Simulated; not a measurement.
# How a calculation on Lu (Fd-3m, 2 atoms in the cell) responds to its settings

```
CELL_PARAMETERS angstrom
      0.00000     3.35269     3.35269
      3.35269     0.00000     3.35269
      3.35269     3.35269     0.00000
ATOMIC_POSITIONS crystal
  Lu 0.75000 0.75000 0.75000
  Lu 0.50000 0.50000 0.50000
```

Base run A: PBE, self-consistent single point.

Its settings: basis.ecutwfc = 420 eV; kpoints.mp_grid.grid = 7 7 7; hamiltonian.xc = pbe; hamiltonian.pseudopotentials = {kind: paw} (the program's default PAW files); scf.occupations.method = cold; scf.occupations.width = 0.05 eV.

The starting cell was generated: these elements placed on a structure prototype, without a prior relaxation; it need not be a known phase or ordering of this composition. In the base run, with a pressure of about 4 GPa the cell is away from its equilibrium volume at this level. The program's pressure includes its estimate of the finite-basis (Pulay) stress.

ΔF is the free energy per atom less that of run A. 

The first pressure column holds the program's estimate of the finite-basis (Pulay) stress, which hides part of the cutoff error; the other is without it.

In some runs the Pulay estimate is large (up to 35 GPa), a sign of a cutoff far from converged.

Runs:
- B: lattice scaled by 0.97
- C: lattice scaled by 0.97; basis.ecutwfc: 420 eV → 250 eV
- D: lattice scaled by 0.985
- E: lattice scaled by 0.985; basis.ecutwfc: 420 eV → 250 eV
- F: lattice scaled by 1.015
- G: lattice scaled by 1.015; basis.ecutwfc: 420 eV → 250 eV
- H: lattice scaled by 1.03
- I: lattice scaled by 1.03; basis.ecutwfc: 420 eV → 250 eV
- J: basis.ecutwfc: 420 eV → 250 eV

| run | ΔF (meV/atom) | pressure (GPa) | pressure at a fixed set of plane waves (GPa) |
|---|---|---|---|
| A | 0.00 | 4.14 | 4.11 |
| B | 87.5 | 4.66 | 4.62 |
| C | 914.6 | 5.00 | -30.19 |
| D | 43.5 | 4.44 | 4.40 |
| E | 886.9 | 5.53 | -29.43 |
| F | -38.6 | 2.98 | 2.95 |
| G | 778.6 | 2.83 | -27.40 |
| H | -67.5 | 2.40 | 2.37 |
| I | 754.2 | 2.48 | -26.85 |
| J | 811.9 | 4.79 | -27.39 |

Run E against A: The free energy rises by 887 meV/atom and the pressure goes from 4.14 to 5.53 GPa.

Run H against A: The free energy drops by 67.5 meV/atom and the pressure goes from 4.14 to 2.40 GPa.

Keys are those of the program.
